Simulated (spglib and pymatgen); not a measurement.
## AlHSO5 in C2/c

Space group C2/c (No. 15); a = 7.157 Å, b = 7.255 Å, c = 7.075 Å, α = γ = 90.00°, β = 119.00°

| atom | site | symmetry | x | y | z |
|---|---|---|---|---|---|
| Al | 4b | -1 | 0.0000 | 0.5000 | 0.0000 |
| H | 4e | 2 | 0.0000 | 0.2806 | 0.2500 |
| S | 4e | 2 | 0.0000 | 0.1309 | 0.7500 |
| O | 8f | 1 | 0.3127 | 0.4920 | 0.1505 |
| O | 8f | 1 | 0.0095 | 0.2490 | 0.5834 |
| O | 4e | 2 | 0.0000 | 0.4152 | 0.2500 |

Task: List all atoms of the conventional cell.

Result: 32 atoms, in fractional coordinates:

```
atom       x       y       z
----  ------  ------  ------
Al    0.0000  0.5000  0.0000
Al    0.0000  0.5000  0.5000
Al    0.5000  0.0000  0.0000
Al    0.5000  0.0000  0.5000
H     0.0000  0.2806  0.2500
H     0.0000  0.7194  0.7500
H     0.5000  0.2194  0.7500
H     0.5000  0.7806  0.2500
S     0.0000  0.1309  0.7500
S     0.0000  0.8691  0.2500
S     0.5000  0.3691  0.2500
S     0.5000  0.6309  0.7500
O     0.1873  0.0080  0.8495
O     0.1873  0.9920  0.3495
O     0.3127  0.4920  0.1505
O     0.3127  0.5080  0.6505
O     0.6873  0.4920  0.3495
O     0.6873  0.5080  0.8495
O     0.8127  0.0080  0.6505
O     0.8127  0.9920  0.1505
O     0.0095  0.2490  0.5833
O     0.0095  0.7510  0.0833
O     0.4905  0.2510  0.4167
O     0.4905  0.7490  0.9167
O     0.5095  0.2510  0.0833
O     0.5095  0.7490  0.5833
O     0.9905  0.2490  0.9167
O     0.9905  0.7510  0.4167
O     0.0000  0.4152  0.2500
O     0.0000  0.5848  0.7500
O     0.5000  0.0848  0.7500
O     0.5000  0.9152  0.2500
```

Structure: Materials Project mp-1105277, relaxed with DFT. Worked out with spglib and pymatgen to 0.01 Å.
